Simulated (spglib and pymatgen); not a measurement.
Space group Pnma (No. 62); a = 8.6682 Å, b = 6.6410 Å, c = 11.8080 Å, α = β = γ = 90.00°

```
atom  site  symmetry       x       y       z
----  ----  --------  ------  ------  ------
Cs      4c       .m.  0.4909  0.2500  0.2923
Cs      4c       .m.  0.1717  0.2500  0.5855
Re      4c       .m.  0.2245  0.2500  0.9206
O       8d         1  0.2004  0.5287  0.3500
O       4c       .m.  0.0169  0.2500  0.9191
O       4c       .m.  0.2953  0.2500  0.0655
```

The cell is strained by -2 % along [010]; perpendicular directions and fractional coordinates are kept.

Q: Give the symmetry of the changed crystal and its independent sites.

A: Orthorhombic, point group mmm (order 8, from 8), Pearson symbol oP28. Geometry alone; nothing is said of energy. Sites in one of the equivalent settings:

Space group Pnma (No. 62); a = 8.6682 Å, b = 6.5082 Å, c = 11.8080 Å, α = β = γ = 90.00°

| atom | site | symmetry | x | y | z |
|---|---|---|---|---|---|
| Cs | 4c | .m. | 0.4909 | 0.2500 | 0.2923 |
| Cs | 4c | .m. | 0.1717 | 0.2500 | 0.5855 |
| Re | 4c | .m. | 0.2245 | 0.2500 | 0.9206 |
| O | 8d | 1 | 0.2004 | 0.5287 | 0.3500 |
| O | 4c | .m. | 0.0169 | 0.2500 | 0.9191 |
| O | 4c | .m. | 0.2953 | 0.2500 | 0.0655 |

Structure: Materials Project mp-1096938, relaxed with DFT. (spglib and pymatgen; tolerance 0.01 Å.)
